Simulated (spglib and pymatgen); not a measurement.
Space group C2/m (No. 12); a = 11.062 Å, b = 6.209 Å, c = 4.970 Å, α = 90.00°, β = 91.38°, γ = 90.00°

```json
[
 {"atom": "Cs", "site": "4i", "symmetry": "m", "x": "0.1750", "y": "0.5000", "z": "0.3040"},
 {"atom": "W", "site": "2a", "symmetry": "2/m", "x": "0.0000", "y": "0.0000", "z": "0.0000"},
 {"atom": "O", "site": "4i", "symmetry": "m", "x": "0.1412", "y": "0.0000", "z": "0.1943"},
 {"atom": "F", "site": "8j", "symmetry": "1", "x": "0.4352", "y": "0.2755", "z": "0.2262"}
]
```

### Question
Which reflections appear in the electron diffraction pattern down [211]?

### Answer
one of each Friedel pair, out to 0.82 1/Å (kinematic intensities, thin crystal, no double diffraction; above 0.5 % of the strongest):

```tsv
hkl	g (1/Å)	d (Å)	I (%)
1 -3 1	0.532	1.880	100
2 -2 -2	0.543	1.841	61
1 1 -3	0.629	1.589	7.0
2 -4 0	0.669	1.495	1.2
3 -3 -3	0.815	1.228	39
2 0 -4	0.821	1.218	49
```

Coordinates from mp-1226138 of the Materials Project (computed, not measured). Analysis: spglib and pymatgen, 0.01 Å.
